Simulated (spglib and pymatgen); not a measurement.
```
CELL_PARAMETERS angstrom
     -2.68573     2.68573     3.89612
      2.68573    -2.68573     3.89612
      2.68573     2.68573    -3.89612
ATOMIC_POSITIONS crystal
  Ca 0.25000 0.75000 0.50000
  Ca 0.75000 0.25000 0.50000
  Ti 0.50000 0.50000 0.00000
  Ti 0.00000 0.00000 0.00000
  O  0.80870 0.30870 0.11740
  O  0.19130 0.69130 0.88260
  O  0.30870 0.19130 0.50000
  O  0.69130 0.80870 0.50000
  O  0.75000 0.75000 0.00000
  O  0.25000 0.25000 0.00000
```

Compute the reciprocal basis b1, b2, b3 (a_i·b_j = 2π δ_ij).

rows in 1/Å:
```
0.0000  1.1697  0.8063
1.1697  0.0000  0.8063
1.1697  1.1697  0.0000
```

Zone volume 2.207 Å⁻³.

How many irreducible k-points remain of a Γ-centred 6×6×6 mesh, with time reversal?

30 of 216.

Structure: Materials Project mp-3442, relaxed with DFT. By spglib and pymatgen, symprec 0.01 Å.
